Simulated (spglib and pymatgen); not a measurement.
## Hf3Ga3Pd2Pt: one structure

```
CELL_PARAMETERS angstrom
      7.18344     0.00000     0.00000
     -3.59172     6.22104     0.00000
      0.00000     0.00000     6.98518
ATOMIC_POSITIONS crystal
  Hf 0.74628 0.05518 0.00000
  Hf 0.30890 0.25372 0.00000
  Hf 0.94482 0.69110 0.00000
  Hf 0.35656 0.27776 0.50000
  Hf 0.92120 0.64344 0.50000
  Hf 0.72224 0.07880 0.50000
  Ga 0.59829 0.66600 0.74991
  Ga 0.06771 0.40171 0.25009
  Ga 0.33400 0.93229 0.74991
  Ga 0.59829 0.66600 0.25009
  Ga 0.06771 0.40171 0.74991
  Ga 0.33400 0.93229 0.25009
  Pd 0.33333 0.66667 0.00000
  Pd 0.33333 0.66667 0.50000
  Pd 0.66667 0.33333 0.78489
  Pd 0.66667 0.33333 0.21511
  Pt 0.00000 0.00000 0.28473
  Pt 0.00000 0.00000 0.71527
```

Q: Convert this structure to an XYZ file.

A: 
```xyz
18
Lattice="7.1834 0.0000 0.0000 -3.5917 6.2210 0.0000 0.0000 0.0000 6.9852" Properties=species:S:1:pos:R:3 pbc="T T T"
Hf     5.1627     0.3433     0.0000
Hf     1.3077     1.5784     0.0000
Hf     4.3048     4.2994     0.0000
Hf     1.5637     1.7280     3.4926
Hf     4.3063     4.0029     3.4926
Hf     4.9051     0.4902     3.4926
Ga     1.9057     4.1432     5.2383
Ga    -0.9564     2.4991     1.7469
Ga    -0.9493     5.7998     5.2383
Ga     1.9057     4.1432     1.7469
Ga    -0.9564     2.4991     5.2383
Ga    -0.9493     5.7998     1.7469
Pd     0.0000     4.1474     0.0000
Pd     0.0000     4.1474     3.4926
Pd     3.5917     2.0737     5.4826
Pd     3.5917     2.0737     1.5026
Pt     0.0000     0.0000     1.9889
Pt     0.0000     0.0000     4.9963
```

The structure is the DFT-relaxed one (GGA, GGA+U or r2SCAN) of Materials Project entry mp-1224422. By spglib and pymatgen, symprec 0.01 Å.
